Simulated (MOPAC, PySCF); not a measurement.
[Ag(H2O)(OH)], neutral singlet in the gas phase. 

Cartesian coordinates (Å):
```xyz
6

Ag    -0.0795     0.2426     0.0546
O      0.3452     0.8773    -1.9875
H      1.2722     1.1242    -2.1176
H      0.1704     0.1826    -2.6386
O     -0.3627    -0.4302     1.8846
H     -1.0550     0.1262     2.2716
```
Charge 0, spin multiplicity 1.

All levels are single points at this geometry (r2SCAN-D4/def2-SVP); Pople sets use spherical d functions. Orbital energies aren't observables, and empty levels follow the basis.

```tsv
level	HOMO (eV)	LUMO (eV)	gap (eV)	dipole (D)	vertical IE, Delta-SCF (eV)
PBE-D3(BJ)/def2-TZVP in PySCF	-4.72	-2.16	2.57	6.45	–
TPSSh-D3(BJ)/def2-TZVP in PySCF	-5.29	-1.62	3.67	6.81	–
B3LYP/6-31G* (LANL2DZ on Ag) in PySCF	-5.59	-1.44	4.14	6.64	8.29
BP86/6-31G* (LANL2DZ on Ag) in PySCF	-4.50	-1.93	2.57	6.24	–
M06-2X/6-31G* (LANL2DZ on Ag) in PySCF	-7.29	-0.54	6.75	7.24	–
PM6 in MOPAC	-8.20	-1.81	6.38	7.55	–
```
